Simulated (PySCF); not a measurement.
Cl2GeH, SMILES [Cl][GeH][Cl] (connectivity only; charge and spin as stated), charge +1, multiplicity 1. Coordinates come from a ωB97X-D3(BJ)/def2-TZVP optimisation. The multiplicity is an assumed one; other spin states were not compared. The isomer is the one that the SMILES or the coordinates give; other isomers of the formula were not compared.

Level of theory: ωB97X-D3(BJ)/def2-TZVP in PySCF 2.14.0.

Harmonic wavenumbers (cm⁻¹): 159, 480, 503, 561, 699, 2276. Rotational constants (GHz): 11.42, 2.346, 1.946; symmetry number 2.

**Question.** Work out the zero-point energy and the ideal-gas rigid-rotor harmonic-oscillator thermochemistry at 298.15 K and 1 atm.

**Answer.** ZPE = ½ Σ hcν = ½ × 4678 cm⁻¹ = 27.98 kJ/mol. H − E(el) = 41.54 kJ/mol. Entropy in J/(mol K): translation 170.77, rotation 103.96, vibration 19.89, total 294.62. G − E(el) = -46.31 kJ/mol. Cp = 59.95 J/(mol K).
